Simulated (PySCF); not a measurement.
Gas-phase reaction: Zn + 2 HBr ⇌ ZnBr₂ + 2 H

Method: PySCF energies plus ideal-gas RRHO corrections (1 bar). † marks an energy on the PBE0/def2-TZVP geometry and frequencies; other levels use their own. CCSD(T) freezes the core. Open shells (unrestricted): H (multiplicity 2); the rest are closed-shell singlets. Br, Zn: all electrons, no relativistic terms. CCSD(T) isn't extrapolated to the basis-set limit; its ΔH°(298 K) is 171.7 kJ in def2-SVP and 200.8 kJ in def2-TZVPP. The harmonic model lacks anharmonicity and excited electronic states, which grow with temperature; levels with a mode under 35 cm⁻¹ are left out. Soft modes under 120 cm⁻¹ make the harmonic entropy rough for ZnBr₂.

ΔH° and ΔS° at 298 K: BLYP/def2-TZVP† 238 kJ, -29 J/K; CCSD(T)/def2-SVP† 172 kJ, -29 J/K; M06-2X/def2-TZVP† 161 kJ, -29 J/K; PBE/def2-SVP 166 kJ, -27 J/K; PBE/def2-TZVP† 190 kJ, -29 J/K.

### Question
With the heat capacities included, give log10 K (1 bar) at 500, 800, 1000, 1400, 2500 K from BLYP/def2-TZVP†, CCSD(T)/def2-SVP†, M06-2X/def2-TZVP†, PBE/def2-SVP, PBE/def2-TZVP†.

### Answer
```csv
T (K),BLYP/def2-TZVP†,CCSD(T)/def2-SVP†,M06-2X/def2-TZVP†,PBE/def2-SVP,PBE/def2-TZVP†
500,-26.2,-19.3,-18.1,-18.6,-21.2
800,-16.6,-12.3,-11.6,-11.8,-13.4
1000,-13.3,-9.9,-9.3,-9.5,-10.8
1400,-9.5,-7.0,-6.6,-6.7,-7.7
2500,-5.1,-3.7,-3.5,-3.6,-4.1
```
